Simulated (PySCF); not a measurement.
A structure optimised at PBE-D3(BJ)/def2-SVP, used in a PySCF frequency run:

```
Si
H 1 1.5040
H 1 1.5047 2 108.65
C 1 1.8926 2 110.35 3 -121.42
H 4 1.1116 1 109.13 2 -59.29
H 4 1.1119 5 106.89 1 117.87
Si 4 1.8956 5 108.40 6 116.69
H 7 1.5049 4 110.17 5 -177.22
H 7 1.5049 8 108.50 4 120.66
H 7 1.5057 8 108.57 9 117.81
C 1 1.9161 2 108.15 3 117.10
H 11 1.1165 1 108.80 2 -178.72
F 11 1.4171 12 108.38 1 -116.81
Si 11 1.9116 12 108.70 13 -116.85
H 14 1.5023 11 109.57 12 -178.23
H 14 1.5025 15 109.41 11 120.50
H 14 1.5066 15 109.26 16 119.79
```

Question: Write its SMILES and formula.

Answer: F[C@@H]([SiH3])[SiH2]C[SiH3], C₂H₁₁FSi₃

Question: What are its rotational constants (standard atomic weights)?

Answer: 3.4193, 0.72314, 0.62674 GHz
